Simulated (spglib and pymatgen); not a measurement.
This cell was written in a non-standard basis with a shifted origin.

```
CELL_PARAMETERS angstrom
    -14.62021     0.00273     1.40918
     -7.72696     2.83716    -3.62571
     -7.69601    -6.15092    -3.28722
ATOMIC_POSITIONS crystal
  O  0.02458 0.91965 0.70483
  O  0.54806 0.43841 0.42197
  O  0.56805 0.37495 0.97718
  O  0.76520 0.43841 0.00891
  O  0.77571 0.89617 0.49717
  O  0.06805 0.37495 0.69432
  O  0.50459 0.98311 0.95370
  O  0.26397 0.98311 0.47718
  O  0.27571 0.89617 0.23779
  O  0.57979 0.89617 0.19309
  O  0.04806 0.43841 0.22605
  O  0.76397 0.98311 0.19432
  O  0.79693 0.46189 0.69309
  O  0.99285 0.46189 0.99717
  O  0.29693 0.46189 0.43371
  O  0.07979 0.89617 0.93371
  O  0.80867 0.37495 0.45370
  O  0.52458 0.91965 0.50891
  O  0.30744 0.91965 0.92197
  O  0.30867 0.37495 0.73656
  O  0.49285 0.46189 0.73779
  O  0.00459 0.98311 0.23656
  O  0.26520 0.43841 0.20483
  O  0.80744 0.91965 0.72605
  Tm 0.03632 0.17903 0.46544
  Tm 0.78632 0.67903 0.24843
  Tm 0.06931 0.61305 0.71544
  Tm 0.53632 0.17903 0.46544
  Tm 0.75333 0.17903 0.49843
  Tm 0.78632 0.67903 0.74843
  Tm 0.28632 0.67903 0.68245
  Tm 0.00333 0.74501 0.21544
  Tm 0.25333 0.17903 0.99843
  Tm 0.03632 0.17903 0.96544
  Tm 0.56931 0.61305 0.71544
  Tm 0.50333 0.74501 0.21544
  Tm 0.53632 0.17903 0.96544
  Tm 0.28632 0.67903 0.18245
  Tm 0.81931 0.17903 0.93245
  Tm 0.31931 0.17903 0.43245
```

Q: Reduce this cell to its standard setting and name the space group.

A: Cubic, point group m-3, Pearson symbol cI80, bixbyite structure; the primitive cell holds 40 atoms. Sites, in one of the equivalent choices of origin:

Space group Ia-3 (No. 206); a = 10.3860 Å, b = 10.3860 Å, c = 10.3860 Å, α = 90.00°, β = 90.00°, γ = 90.00°

| atom | site | symmetry | x | y | z |
|---|---|---|---|---|---|
| Tm | 8b | .-3. | 0.2500 | 0.2500 | 0.2500 |
| Tm | 24d | 2.. | 0.0000 | 0.2500 | 0.4670 |
| O | 48e | 1 | 0.1086 | 0.3480 | 0.1203 |

The structure is the DFT-relaxed one (GGA, GGA+U or r2SCAN) of Materials Project entry mp-1767. Worked out with spglib and pymatgen to 0.01 Å.
